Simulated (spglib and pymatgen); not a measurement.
**SrZn in Pnma**

Space group Pnma (No. 62); a = 8.883 Å, b = 4.549 Å, c = 6.233 Å, α = 90.00°, β = 90.00°, γ = 90.00°

| atom | site | symmetry | x | y | z |
|---|---|---|---|---|---|
| Sr | 4c | .m. | 0.1784 | 0.2500 | 0.1077 |
| Zn | 4c | .m. | 0.0238 | 0.2500 | 0.5889 |

Q: What layers does a cut along (100) meet, and what is the surface unit cell?

A: Surface mesh 4.549 Å × 6.233 Å, angle 90.0°, area 28.35 Å². The stacking repeats (up to a lateral shift) every 8.883 Å. Layers (atoms within 0.1 Å grouped), per mesh:

```tsv
layer	height (Å)	atoms	gap to next (Å)
1	0.00	Sr	1.27
2	1.27	Sr	1.37
3	2.65	Zn	0.42
4	3.07	Zn	1.37
5	4.44	Sr	1.27
6	5.71	Sr	1.37
7	7.09	Zn	0.42
8	7.51	Zn	1.37
```

Structure: Materials Project mp-12724, relaxed with DFT. By spglib and pymatgen, symprec 0.01 Å.
